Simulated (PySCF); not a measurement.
Gas-phase reaction: BCl3 + 2 H + N → BCl2NH2 + Cl

Energies from PySCF, thermal terms from the rigid-rotor harmonic-oscillator model, ideal gas at 1 bar. † marks an energy on the PBE0/def2-TZVP geometry and frequencies; other levels use their own. 6-31G* has spherical d functions here. Open shells (unrestricted): H (multiplicity 2), N (multiplicity 4), Cl (multiplicity 2); the rest are closed-shell singlets. Spin-orbit splitting is ignored; it lowers the true energy and changes the entropy of Cl. BCl2NH2: computed as isolated molecules; such fragments, hydroxides, amides, oligomers or adducts are transient or little studied in the gas.

| level | ΔH°(298 K), kJ |
|---|---|
| BLYP/def2-TZVP† | (withheld) |
| HF/6-31G* | -495 |
| PBE/def2-TZVP† | -797 |
| PBE0/def2-QZVP† | (withheld) |
| PBE0/def2-SVP† | -778 |

Problem. What belongs in the gaps?

Solution. 
- BLYP/def2-TZVP†, ΔH°(298 K), kJ: -808
- PBE0/def2-QZVP†, ΔH°(298 K), kJ: -786
